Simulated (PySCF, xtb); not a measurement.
BeF, SMILES [Be+][F], charge +1.

Harmonic wavenumbers (cm⁻¹) from xtb with GFN2-xTB at its own minimum, in rising order: 1424.

### Question
What does PBE-D3(BJ)/def2-TZVPD (PySCF) give at its own minimum? (Estimate from the structure and the level; the computed values follow.)

### Answer
1381. Paired by order, the mean absolute difference is 43 cm⁻¹ and the zero-point energies are 2.0 and 2.0 kcal/mol.
